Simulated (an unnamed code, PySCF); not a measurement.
Process, species as SMILES: CC(C)O [propan-2-ol] → C[CH]O + [CH3] (CH3) (the C-C bond at the site shown breaks; other sites are not compared here)
Geometries: B3LYP-D3(BJ)/def2-TZVP minima from the unnamed code, one conformer each, not searched for the lowest.

Quantity: bond dissociation energy (electronic energy difference), in eV. Correlated levels leave the core frozen unless marked. Open shells are spin-unrestricted. No spin-orbit coupling. No relativistic terms. CBS(X,Y): correlation extrapolated as X^-3; Hartree-Fock from the larger set. [CCSD(T)-MP2]/basis is that difference in the basis named.

RI-MP2/CBS(cc-pVTZ,cc-pVQZ)+[CCSD(T)-MP2]/cc-pVTZ (unnamed code) gives 4.05 eV.

**Question.** Another calculation gave 3.74 eV. Which level was it?
A) B97M-V/def2-TZVPD (unnamed code)
B) CAM-B3LYP/def2-TZVPD (unnamed code)
C) HF/def2-TZVPD (PySCF)
D) B3LYP/def2-TZVPD (unnamed code)

**Answer.** B, CAM-B3LYP/def2-TZVPD (unnamed code). The others give 3.61 (B3LYP), 3.89 (B97M-V), 2.68 (HF) eV.
